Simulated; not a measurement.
PBE against PBE0 for [W(Cp)2H]+, multiplicity 1. Each level is taken at its own relaxed geometries (where no basis is named, def2-SVP with def2 ECPs; DFT functionals carry a dispersion term only where D3 is named).

The structure compared is the lowest at PBE0 among those that both levels reach and that pass the checks made (modes over 15 cm⁻¹, clear bonding, no singlet with degenerate open orbitals and, where defined, T1 under 0.022 for singlets or 0.03 for open shells and <S²> within 0.1 of the pure value). Its geometry at PBE0:

```xyz
22

W      0.1313    -0.0392    -0.4629
C      2.0469     1.2638    -0.6093
C      2.3742     0.1981     0.2584
C      1.4701     0.2374     1.3563
C      0.6187     1.3835     1.1740
C      0.9639     2.0247    -0.0648
H      2.5213     1.4439    -1.5777
H      3.1573    -0.5414     0.0979
H      1.4882    -0.4279     2.2182
H     -0.1054     1.7537     1.8968
H      0.5775     2.9688    -0.4449
C     -1.2365    -1.4136     0.7283
C     -1.2088    -1.9880    -0.5730
C     -1.7064    -1.0266    -1.4806
C     -2.0992     0.1557    -0.7761
C     -1.8151    -0.1011     0.6089
H     -0.9553    -1.9181     1.6514
H     -0.8389    -2.9797    -0.8294
H     -1.7360    -1.1545    -2.5661
H     -2.6276     1.0131    -1.1894
H     -2.0758     0.5521     1.4391
H      1.0555    -1.4044    -0.8551
```
Charge +1, spin multiplicity 1.

| quantity | PBE | PBE0 | PBE − PBE0 |
|---|---|---|---|
| mean C–C bond (Å) | 1.441 | 1.429 | +0.012 |
| mean C–H bond (Å) | 1.097 | 1.090 | +0.008 |
| shortest C–W bond (Å) | 2.228 | 2.223 | +0.005 |
| longest C–W bond (Å) | 2.386 | 2.368 | +0.018 |
| mean W–H bond (Å) | 1.707 | 1.695 | +0.012 |
| highest mode (cm⁻¹) | 3206 | 3296 | -90 |
| harmonic zero-point energy (kcal/mol) | 108.06 | 111.91 | -3.85 |

The ab initio and DFT runs are restricted. PBE started from a stationary point reached with GFN2-xTB; PBE0 started from a stationary point reached with GFN2-xTB. Only some starts were tried; other isomers or loose complexes may lie lower. Modes are matched by rank, not by symmetry. 

PBE0 is itself an approximate functional, so these are differences between two approximations. Differences are taken before rounding.
Like structures have the same bonds, angles within 12° and torsions within 30°; open shells and d-metal species must also agree within 0.045 Å and 12 % in the top mode, and such a diatomic may not be both longer by over 0.015 Å and stiffer by over 3 % at one level, to screen out the grossest mismatches of electronic state.
Spin–orbit coupling is left out, which matters for heavy atoms.
Bonds are judged by distance (1.2 times the sum of covalent radii, 1.32 for bridging hydrogen, 1.5 where pieces are held stiffly; atoms across a flat four-ring of two O, N, S or halogen bridges, and doubly bridged s-block atoms, are not joined).
